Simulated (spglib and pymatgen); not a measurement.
## Ho3(Si3Pd10)2: one structure

A powder of Ho3(Si3Pd10)2 is cubic.

Simulated powder pattern, Ag Kα, λ = 0.560885 Å (kinematic, ideal powder, no thermal factors, no anomalous dispersion; the 18 strongest lines at most, above 1 %, up to 2θ = 30°):

```csv
2θ (°),I/Imax (%)
11.79,22
12.92,36
13.71,100
14.93,34
15.62,22
15.84,9.5
16.71,4.4
17.53,13
21.18,6.2
21.84,8.3
22.48,34
22.95,17
24.16,6.1
25.31,4.8
26.01,24
26.42,11
29.15,4.0
29.52,4.4
```

### Question
What lattice and cell parameters give these lines?

### Answer
Centring F, a = b = c = 12.2096 Å, α = β = γ = 90.00°. Lines: 11.79° (420), 12.92° (422), 13.71° (333)+(511), 14.93° (440), 15.62° (531), 15.84° (600)+(442), 16.71° (620), 17.53° (622), 21.18° (800), 21.84° (644)+(820), 22.48° (660)+(822), 22.95° (751)+(555), 24.16° (911)+(753), 25.31° (931), 26.01° (844), 26.42° (933)+(771), 29.15° (10 4 2), 29.52° (11 1 1)+(775). The structure behind the pattern has space group Fm-3m (No. 225); the lines alone need not fix it.

The structure is the DFT-relaxed one (GGA, GGA+U or r2SCAN) of Materials Project entry mp-1212354. Worked out with spglib and pymatgen to 0.01 Å.
